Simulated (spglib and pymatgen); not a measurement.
## Nd4Sb3 structure problem

An unreduced description of a crystal follows.

```cif
data_Nd8Sb6
_chemical_formula_sum 'Nd8 Sb6'
_space_group_name_H-M_alt 'P 1'
_space_group_IT_number 1
_cell_length_a 15.78015
_cell_length_b 9.51579
_cell_length_c 8.24092
_cell_angle_alpha 54.736
_cell_angle_beta 58.518
_cell_angle_gamma 107.548
loop_
_space_group_symop_operation_xyz
  'x, y, z'
loop_
_atom_site_label
_atom_site_type_symbol
_atom_site_fract_x
_atom_site_fract_y
_atom_site_fract_z
_atom_site_occupancy
Nd1 Nd 0.09338 0.80891 0.60399 1
Nd2 Nd 0.95286 0.88735 0.02555 1
Nd3 Nd 0.59338 0.80891 0.60399 1
Nd4 Nd 0.95286 0.38735 0.52555 1
Nd5 Nd 0.45286 0.02787 0.74451 1
Nd6 Nd 0.31234 0.38735 0.66607 1
Nd7 Nd 0.81234 0.88735 0.66607 1
Nd8 Nd 0.45286 0.02787 0.24451 1
Sb1 Sb 0.07786 0.40287 0.76003 1
Sb2 Sb 0.57786 0.52787 0.51003 1
Sb3 Sb 0.82786 0.52787 0.76003 1
Sb4 Sb 0.70286 0.15287 0.63503 1
Sb5 Sb 0.20286 0.40287 0.13503 1
Sb6 Sb 0.32786 0.15287 0.51003 1
```

Problem. Determine the space group and list the independent atoms.

Solution. Cubic, point group -43m, Pearson symbol cI28; the primitive cell holds 14 atoms. Sites, in one of the equivalent choices of origin:

Space group I-43d (No. 220); a = b = c = 9.5158 Å, α = β = γ = 90.00°

```json
[
 {"atom": "Nd", "site": "16c", "symmetry": ".3.", "x": "0.0703", "y": "0.0703", "z": "0.0703"},
 {"atom": "Sb", "site": "12a", "symmetry": "-4..", "x": "0.0000", "y": "0.2500", "z": "0.3750"}
]
```

Coordinates from mp-530 of the Materials Project (computed, not measured). Analysis: spglib and pymatgen, 0.01 Å.
